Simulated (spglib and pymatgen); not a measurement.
**Cs₂RbTlF₆ structure problem**

```cif
data_Cs8F24Rb4Tl4
_chemical_formula_sum 'Cs8 Rb4 Tl4 F24'
_space_group_name_H-M_alt 'Fm-3m'
_space_group_IT_number 225
_space_group_name_Hall '-F 4 2 3'
_cell_length_a 9.78205
_cell_length_b 9.78205
_cell_length_c 9.78205
_cell_angle_alpha 90.000
_cell_angle_beta 90.000
_cell_angle_gamma 90.000
loop_
_atom_site_label
_atom_site_type_symbol
_atom_site_symmetry_multiplicity
_atom_site_Wyckoff_symbol
_atom_site_fract_x
_atom_site_fract_y
_atom_site_fract_z
_atom_site_occupancy
Cs1 Cs 8 c 0.25000 0.25000 0.25000 1
Rb1 Rb 4 b 0.50000 0.50000 0.50000 1
Tl1 Tl 4 a 0.00000 0.00000 0.00000 1
F1 F 24 e 0.00000 0.00000 0.22537 1
```

Task: Compute the powder pattern for Cu Kα radiation (λ = 1.54184 Å).

Result: Simulated powder pattern, Cu Kα, λ = 1.54184 Å (kinematic, ideal powder, no thermal factors, no anomalous dispersion; the 30 strongest lines at most, above 1 %, up to 2θ = 90°):

| 2θ (°) | d (Å) | I/Imax (%) | hkl |
|---|---|---|---|
| 15.69 | 5.648 | 14 | (111) |
| 18.14 | 4.891 | 2.2 | (200) |
| 25.76 | 3.458 | 100 | (220) |
| 30.30 | 2.949 | 6.0 | (311) |
| 31.69 | 2.824 | 1.1 | (222) |
| 36.75 | 2.446 | 33 | (400) |
| 40.18 | 2.244 | 1.9 | (331) |
| 45.42 | 1.997 | 43 | (422) |
| 48.35 | 1.883 | 3.6 | (511)+(333) |
| 52.95 | 1.729 | 22 | (440) |
| 55.58 | 1.653 | 3.3 | (531) |
| 59.79 | 1.547 | 21 | (620) |
| 66.19 | 1.412 | 7.0 | (444) |
| 68.50 | 1.370 | 2.0 | (551)+(711) |
| 72.28 | 1.307 | 23 | (642) |
| 74.51 | 1.274 | 1.5 | (553)+(731) |
| 78.17 | 1.223 | 3.2 | (800) |
| 83.94 | 1.153 | 12 | (822)+(660) |
| 86.08 | 1.130 | 1.1 | (751)+(555) |
| 89.64 | 1.094 | 9.4 | (840) |

Coordinates from mp-989567 of the Materials Project (computed, not measured). By spglib and pymatgen, symprec 0.01 Å.
